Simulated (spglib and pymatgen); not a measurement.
Simulated powder pattern, Co Kα, λ = 1.79026 Å (kinematic, ideal powder, no thermal factors, no anomalous dispersion; the 14 strongest lines at most, above 1 %, up to 2θ = 90°):

```
2θ (°)  I/Imax (%)
------  ----------
19.54           81
19.57           81
19.59           83
34.09           67
34.10          100
34.16           66
34.19           71
34.23           70
34.28           70
49.07           48
49.10           48
49.14           48
61.14           54
61.20           53
```

Task: Which structure gives this pattern?
A. NaZnF3, Pnma (No. 62), a = 5.5833 Å, b = 7.7017 Å, c = 5.3505 Å, α = β = γ = 90.00°
B. NaCoF3, Pnma (No. 62), a = 5.5746 Å, b = 7.7045 Å, c = 5.3691 Å, α = β = γ = 90.00°
C. NaPrF4, P1 (No. 1), a = 6.0905 Å, b = 7.1300 Å, c = 7.1409 Å, α = 63.30°, β = 64.83°, γ = 64.81°
D. NaVF3, Pnma (No. 62), a = 5.6769 Å, b = 7.7997 Å, c = 5.4209 Å, α = β = γ = 90.00°

Result: C, NaPrF4, P1 (No. 1), a = 6.0905 Å, b = 7.1300 Å, c = 7.1409 Å, α = 63.30°, β = 64.83°, γ = 64.81°

Other candidates: NaZnF3, DFT-relaxed, Materials Project mp-3795; NaVF3, DFT-relaxed, Materials Project mp-1120756; NaCoF3, DFT-relaxed, Materials Project mp-21404.

The structure is the DFT-relaxed one (GGA, GGA+U or r2SCAN) of Materials Project entry mp-1220948. By spglib and pymatgen, symprec 0.01 Å.
